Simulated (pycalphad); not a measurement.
CALPHAD calculation (pycalphad, COST 507 light-alloy database (1999)), 1 atm. The database dates from 1999; later assessments differ in places, in temperatures and in the compounds included. Kinetics are ignored, which matters at the lower temperatures.

Molar enthalpy of Ti-0.41Ta (at.%) in equilibrium (SER reference):

```json
[
 {"T (K)": "2850", "H (kJ/mol)": "112.08", "phases": "LIQUID"},
 {"T (K)": "2700", "H (kJ/mol)": "105.14", "phases": "LIQUID"},
 {"T (K)": "2550", "H (kJ/mol)": "98.20", "phases": "LIQUID"},
 {"T (K)": "2400", "H (kJ/mol)": "91.26", "phases": "LIQUID"},
 {"T (K)": "2250", "H (kJ/mol)": "84.32", "phases": "LIQUID"},
 {"T (K)": "2100", "H (kJ/mol)": "77.38", "phases": "LIQUID"},
 {"T (K)": "2000", "H (kJ/mol)": "72.75", "phases": "LIQUID"},
 {"T (K)": "1950", "H (kJ/mol)": "70.44", "phases": "LIQUID"},
 {"T (K)": "1900", "H (kJ/mol)": "54.30", "phases": "BCC_A2"},
 {"T (K)": "1850", "H (kJ/mol)": "52.46", "phases": "BCC_A2"},
 {"T (K)": "1800", "H (kJ/mol)": "50.66", "phases": "BCC_A2"},
 {"T (K)": "1650", "H (kJ/mol)": "45.47", "phases": "BCC_A2"},
 {"T (K)": "1500", "H (kJ/mol)": "40.56", "phases": "BCC_A2"},
 {"T (K)": "1350", "H (kJ/mol)": "35.88", "phases": "BCC_A2"},
 {"T (K)": "1200", "H (kJ/mol)": "31.38", "phases": "BCC_A2"},
 {"T (K)": "1050", "H (kJ/mol)": "22.38", "phases": "HCP_A3"},
 {"T (K)": "900", "H (kJ/mol)": "17.49", "phases": "HCP_A3"},
 {"T (K)": "750", "H (kJ/mol)": "12.81", "phases": "HCP_A3"},
 {"T (K)": "600", "H (kJ/mol)": "8.33", "phases": "HCP_A3"}
]
```

Cooling from 1950 K to 1900 K, across the freezing range, releases 16.1 kJ/mol, or 333 J/g. The slope is 46 J/(mol K) in the liquid and 37 J/(mol K) just below the solidus, where it includes any heat of precipitation. Liquidus 1946 K, solidus 1944 K. Changes were sought between steps of 50 K, so a narrower field can be missed.

BCC_A2 is bcc; HCP_A3 is hcp.
